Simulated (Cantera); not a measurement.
Reactions in the system F-Li-N

Cantera with NASA thermochemical tables; ideal gases at 1 bar, condensed phases pure. Values are per mole of reaction as written; species without (g) are pure solids or liquids, kept so even where they would boil at 1 bar.

NF3(g) + Li3N → 2 N(g) + 3 LiF(g)

```json
[
 {"T (K)": "300", "ΔH° (kJ)": "219.2", "ΔS° (J/K)": "584.0", "ΔG° (kJ)": "44.0", "log10 K": "-7.67"},
 {"T (K)": "423", "ΔH° (kJ)": "218.8", "ΔS° (J/K)": "583.1", "ΔG° (kJ)": "-27.8", "log10 K": "3.43"},
 {"T (K)": "448", "ΔH° (kJ)": "218.5", "ΔS° (J/K)": "582.3", "ΔG° (kJ)": "-42.4", "log10 K": "4.94"},
 {"T (K)": "473", "ΔH° (kJ)": "218.1", "ΔS° (J/K)": "581.4", "ΔG° (kJ)": "-56.9", "log10 K": "6.29"},
 {"T (K)": "498", "ΔH° (kJ)": "217.6", "ΔS° (J/K)": "580.4", "ΔG° (kJ)": "-71.4", "log10 K": "7.49"},
 {"T (K)": "523", "ΔH° (kJ)": "217.1", "ΔS° (J/K)": "579.3", "ΔG° (kJ)": "-85.9", "log10 K": "8.58"},
 {"T (K)": "548", "ΔH° (kJ)": "216.4", "ΔS° (J/K)": "578.2", "ΔG° (kJ)": "-100.4", "log10 K": "9.57"},
 {"T (K)": "573", "ΔH° (kJ)": "215.7", "ΔS° (J/K)": "576.9", "ΔG° (kJ)": "-114.9", "log10 K": "10.47"},
 {"T (K)": "598", "ΔH° (kJ)": "215.0", "ΔS° (J/K)": "575.6", "ΔG° (kJ)": "-129.3", "log10 K": "11.29"}
]
```

2 Li3N + 3 F2(g) → N2(g) + 6 LiF

| T (K) | ΔH° (kJ) | ΔS° (J/K) | ΔG° (kJ) | log10 K |
|---|---|---|---|---|
| 300 | -3372.4 | -327.6 | -3274.1 | 570.07 |
| 423 | -3368.1 | -315.4 | -3234.7 | 399.43 |
| 448 | -3367.2 | -313.5 | -3226.8 | 376.22 |
| 473 | -3366.4 | -311.8 | -3219.0 | 355.47 |
| 498 | -3365.7 | -310.2 | -3211.2 | 336.81 |
| 523 | -3365.0 | -308.8 | -3203.5 | 319.94 |
| 548 | -3364.3 | -307.6 | -3195.8 | 304.61 |
| 573 | -3363.7 | -306.5 | -3188.1 | 290.62 |
| 598 | -3363.1 | -305.5 | -3180.4 | 277.80 |
